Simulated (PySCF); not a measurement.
C₂H₅BFNO, SMILES O1B(N)[C@H](C1)F. Atoms are numbered in the order given.

```xyz
11

N      2.0757    -0.1842    -0.2136
B      0.6940    -0.3227    -0.1152
O     -0.1330    -1.1463    -0.8619
C     -1.3192    -0.5602    -0.2586
C     -0.5125     0.3120     0.7282
F     -0.7431     1.6751     0.6353
H      2.6038     0.4596     0.3602
H      2.6261    -0.6842    -0.9023
H     -1.9687    -1.3377     0.1769
H     -1.8883     0.0424    -0.9853
H     -0.6312     0.0071     1.7814
```

Geometry optimised at B3LYP-D3(BJ)/def2-SVP. The structure was generated by enumeration; whether it is a known compound was not checked. Other conformers were not sampled.

Calculation: PBE/pcSseg-1 (PySCF).

GIAO shieldings, no solvent; atoms listed in one row are averaged. δ = σ(ref) − σ: ¹⁵N against NH3 (σ = 267.0 ppm); ¹¹B against BF3 (σ = 83.9 ppm); ¹⁷O against H2O (σ = 334.3 ppm); ¹³C against TMS (σ = 182.0 ppm); ¹⁹F against CFCl3 (σ = 133.6 ppm); ¹H against TMS (σ = 31.49 ppm), references at their B3LYP-D3(BJ)/def2-TZVP geometries, non-relativistic.

| nucleus | atoms | count | δ (ppm) |
|---|---|---|---|
| ¹⁵N | N1 | 1 | 76.1 |
| ¹¹B | B2 | 1 | 19.4 |
| ¹⁷O | O3 | 1 | 166.9 |
| ¹³C | C5 | 1 | 88.7 |
| ¹³C | C4 | 1 | 83.2 |
| ¹⁹F | F6 | 1 | -265.7 |
| ¹H | H11 | 1 | 5.28 |
| ¹H | H9 | 1 | 5.05 |
| ¹H | H10 | 1 | 4.94 |
| ¹H | H7, H8 | 2 | 3.10 |
